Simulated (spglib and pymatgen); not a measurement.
Simulated powder pattern, Cu Kα1, λ = 1.54056 Å (kinematic, ideal powder, no thermal factors, no anomalous dispersion; the 14 strongest lines at most, above 1 %, up to 2θ = 90°):

| 2θ (°) | I/Imax (%) |
|---|---|
| 26.89 | 32 |
| 29.61 | 31 |
| 30.03 | 11 |
| 31.24 | 100 |
| 38.54 | 14 |
| 42.68 | 17 |
| 44.64 | 15 |
| 46.78 | 15 |
| 53.57 | 22 |
| 54.49 | 15 |
| 54.78 | 9.0 |
| 56.34 | 10 |
| 65.17 | 8.9 |
| 69.41 | 8.6 |

Pick the candidate that matches the pattern.
A) BaSm2NiO5, Immm (No. 71), a = 3.8395 Å, b = 5.9214 Å, c = 11.6837 Å, α = β = γ = 90.00°
B) Ba2ReNiO6, Fm-3m (No. 225), a = b = c = 8.1559 Å, α = β = γ = 90.00°
C) Ba2PrRuO6, Fm-3m (No. 225), a = b = c = 8.6313 Å, α = β = γ = 90.00°
D) BaPr2NiO5, Immm (No. 71), a = 3.8807 Å, b = 6.0286 Å, c = 11.8943 Å, α = β = γ = 90.00°

D, BaPr2NiO5, Immm (No. 71), a = 3.8807 Å, b = 6.0286 Å, c = 11.8943 Å, α = β = γ = 90.00°

Other candidates: BaSm2NiO5, DFT-relaxed, Materials Project mp-19199; Ba2ReNiO6, DFT-relaxed, Materials Project mp-20286; Ba2PrRuO6, DFT-relaxed, Materials Project mp-12912.

Structure: Materials Project mp-18802, relaxed with DFT. Worked out with spglib and pymatgen to 0.01 Å.
